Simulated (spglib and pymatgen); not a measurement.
Li2CrP2O7 in C2/c

```cif
data_Cr4Li8O28P8
_chemical_formula_sum 'Li8 Cr4 P8 O28'
_space_group_name_H-M_alt 'C2/c'
_space_group_IT_number 15
_space_group_name_Hall '-C 2yc'
_cell_length_a 15.33718
_cell_length_b 4.93167
_cell_length_c 8.76183
_cell_angle_alpha 90.000
_cell_angle_beta 115.014
_cell_angle_gamma 90.000
loop_
_atom_site_label
_atom_site_type_symbol
_atom_site_symmetry_multiplicity
_atom_site_Wyckoff_symbol
_atom_site_fract_x
_atom_site_fract_y
_atom_site_fract_z
_atom_site_occupancy
Li1 Li 8 f 0.19000 0.35660 0.05229 1
Cr1 Cr 4 b 0.00000 0.50000 0.00000 1
P1 P 8 f 0.10295 0.13164 0.31470 1
O1 O 8 f 0.10134 0.34546 0.43938 1
O2 O 8 f 0.32143 0.42046 0.11019 1
O3 O 4 e 0.00000 0.02322 0.75000 1
O4 O 8 f 0.10542 0.26438 0.15918 1
```

Q: Decompose the zone-centre vibrations into irreducible representations and say which are IR or Raman active.

A: Point group 2/m, 24 atoms in the primitive cell, 72 modes. Γ = 16Ag + 17Bg + 19Au + 20Bu. Acoustic: Au + 2Bu. IR active: 18Au + 18Bu. Raman active: 16Ag + 17Bg. Silent: none. (Labels as in phonopy's character tables, standard setting.)

Coordinates from mp-26965 of the Materials Project (computed, not measured). (spglib and pymatgen; tolerance 0.01 Å.)
